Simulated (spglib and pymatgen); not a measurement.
Space group P4/nmm, origin choice 1 (No. 129); a = b = 4.2822 Å, c = 8.7301 Å, α = β = γ = 90.00°

| atom | site | symmetry | x | y | z |
|---|---|---|---|---|---|
| Eu | 2c | 4mm | 0.0000 | 0.5000 | 0.1692 |
| Sn | 2c | 4mm | 0.5000 | 0.0000 | 0.4508 |
| P | 2c | 4mm | 0.5000 | 0.0000 | 0.1662 |

In the conventional cell, repeated periodically, the Eu atom at (0.0000, 0.5000, 0.1692) of the first cell is replaced by Sc; no atom relaxes.

Question: Give the symmetry of the changed crystal and its independent sites.

Answer: Tetragonal, point group 4mm (order 8, from 16), Pearson symbol tP6. Sites in one of the equivalent settings:

Space group P4mm (No. 99); a = 4.2822 Å, b = 4.2822 Å, c = 8.7301 Å, α = 90.00°, β = 90.00°, γ = 90.00°

```csv
atom,site,symmetry,x,y,z
Sc,1a,4mm,0.0000,0.0000,0.1692
Eu,1b,4mm,0.5000,0.5000,0.8308
Sn,1b,4mm,0.5000,0.5000,0.4508
Sn,1a,4mm,0.0000,0.0000,0.5492
P,1a,4mm,0.0000,0.0000,0.8338
P,1b,4mm,0.5000,0.5000,0.1662
```

The structure is the DFT-relaxed one (GGA, GGA+U or r2SCAN) of Materials Project entry mp-19794. (spglib and pymatgen; tolerance 0.01 Å.)
